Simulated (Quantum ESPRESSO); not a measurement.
Quantum ESPRESSO run on CaF₂ (I4mm, 3 atoms in the cell): self-consistent single point.

Computed with PBE, PseudoDojo standard norm-conserving (PBE) pseudopotentials (plane waves; Quantum ESPRESSO).

```yaml
crystal:
  lattice:
    - [1.94005, -1.94005, 2.74365]
    - [1.94005, 1.94005, 2.74365]
    - [-1.94005, -1.94005, 2.74365]
  atoms:
    - { symbol: Ca, position: [0.01822, 0.99089, 0.99089] }
    - { symbol: F, position: [0.50000, 0.75000, 0.25000] }
    - { symbol: F, position: [0.50000, 0.25000, 0.75000] }
```

Reference input (self-consistent single point, DFT, PBE, plane waves, PseudoDojo standard norm-conserving (PBE) pseudopotentials): ecutwfc = 85 Ry; occupations = smearing; smearing = fermi-dirac; degauss = 0.00147 Ry; potentials = {Ca: Ca.upf, F: F.upf}; K_POINTS = automatic 6 6 6 0 0 0; conv_thr = 1e-08 Ry. This run's input differs from it in these lines:

```diff
@@ -18,2 +18,3 @@
     degauss = 0.00147,
+    nbnd = 12,
 /
```

Output, abridged:

```
     Self-consistent Calculation

     iteration #  1     ecut=    85.00 Ry     beta= 0.70

 %%%%%%%%%%%%%%%%%%%%%%%%%%%%%%%%%%%%%%%%%%%%%%%%%%%%%%%%%%%%%%%%%%%%%%%%%%%%%%
     Error in routine efermig (1):
     internal error, cannot bracket Ef
 %%%%%%%%%%%%%%%%%%%%%%%%%%%%%%%%%%%%%%%%%%%%%%%%%%%%%%%%%%%%%%%%%%%%%%%%%%%%%%

     stopping ...
```

The program stopped with an error at about iteration 1. 

The starting cell has typed, rounded lattice constants, without a prior relaxation at this level. Its lattice was rescaled by up to half a per cent. One atom was moved a little off its site on purpose.
